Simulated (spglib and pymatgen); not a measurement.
```
YCO4
1.0
    4.88992     0.00000     0.00000
    0.00000     7.17072     0.00000
    0.00000     0.00000     8.73356
Y C O
4 4 16
Direct
  0.02295   0.87708   0.33865
  0.47705   0.12292   0.83865
  0.52295   0.62292   0.66135
  0.97705   0.37708   0.16135
  0.00666   0.95228   0.67353
  0.49334   0.04772   0.17353
  0.50666   0.54772   0.32647
  0.99334   0.45228   0.82647
  0.96696   0.68902   0.13918
  0.53304   0.31098   0.63918
  0.46696   0.81098   0.86082
  0.03304   0.18902   0.36082
  0.53702   0.94736   0.29218
  0.96298   0.05264   0.79218
  0.03702   0.55264   0.70782
  0.46298   0.44736   0.20782
  0.76027   0.57966   0.36837
  0.73973   0.42034   0.86837
  0.26027   0.92034   0.63163
  0.23973   0.07966   0.13163
  0.31375   0.61353   0.41265
  0.18625   0.38647   0.91265
  0.81375   0.88647   0.58735
  0.68625   0.11353   0.08735
```

Task: Reduce this cell to its standard setting and name the space group.

Result: Orthorhombic, point group 222, Pearson symbol oP24; the primitive cell holds 24 atoms. Sites, in one of the equivalent choices of origin:

Space group P2₁2₁2₁ (No. 19); a = 4.8899 Å, b = 7.1707 Å, c = 8.7336 Å, α = 90.00°, β = 90.00°, γ = 90.00°

| atom | site | symmetry | x | y | z |
|---|---|---|---|---|---|
| Y | 4a | 1 | 0.0230 | 0.8771 | 0.3387 |
| C | 4a | 1 | 0.4933 | 0.0477 | 0.1735 |
| O | 4a | 1 | 0.0330 | 0.1890 | 0.3608 |
| O | 4a | 1 | 0.4630 | 0.4474 | 0.2078 |
| O | 4a | 1 | 0.2397 | 0.0797 | 0.1316 |
| O | 4a | 1 | 0.6863 | 0.1135 | 0.0873 |

Coordinates from mp-726614 of the Materials Project (computed, not measured). (spglib and pymatgen; tolerance 0.01 Å.)
